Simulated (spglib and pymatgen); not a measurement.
```cif
data_Cs12Ga4O12
_chemical_formula_sum 'Cs12 Ga4 O12'
_space_group_name_H-M_alt 'C2/m'
_space_group_IT_number 12
_space_group_name_Hall '-C 2y'
_cell_length_a 7.73426
_cell_length_b 12.13481
_cell_length_c 7.24653
_cell_angle_alpha 90.000
_cell_angle_beta 105.702
_cell_angle_gamma 90.000
loop_
_space_group_symop_operation_xyz
  'x, y, z'
  '-x, -y, -z'
  '-x, y, -z'
  'x, -y, z'
  'x+1/2, y+1/2, z'
  '-x+1/2, -y+1/2, -z'
  '-x+1/2, y+1/2, -z'
  'x+1/2, -y+1/2, z'
loop_
_atom_site_label
_atom_site_type_symbol
_atom_site_symmetry_multiplicity
_atom_site_Wyckoff_symbol
_atom_site_fract_x
_atom_site_fract_y
_atom_site_fract_z
_atom_site_occupancy
Cs1 Cs 4 i 0.12880 0.50000 0.33797 1
Cs2 Cs 4 h 0.50000 0.29858 0.50000 1
Cs3 Cs 4 g 0.00000 0.25941 0.00000 1
Ga1 Ga 4 i 0.15794 0.00000 0.14963 1
O1 O 4 i 0.09714 0.00000 0.87157 1
O2 O 8 j 0.27441 0.12550 0.26589 1
```

Question: Do the factor-group analysis of the Γ-point phonons.

Answer: Point group 2/m, 14 atoms in the primitive cell, 42 modes. Γ = 11Ag + 10Bg + 8Au + 13Bu. Acoustic: Au + 2Bu. IR active: 7Au + 11Bu. Raman active: 11Ag + 10Bg. Silent: none. (Labels as in phonopy's character tables, standard setting.)

Structure: Materials Project mp-1178422, relaxed with DFT. (spglib and pymatgen; tolerance 0.01 Å.)
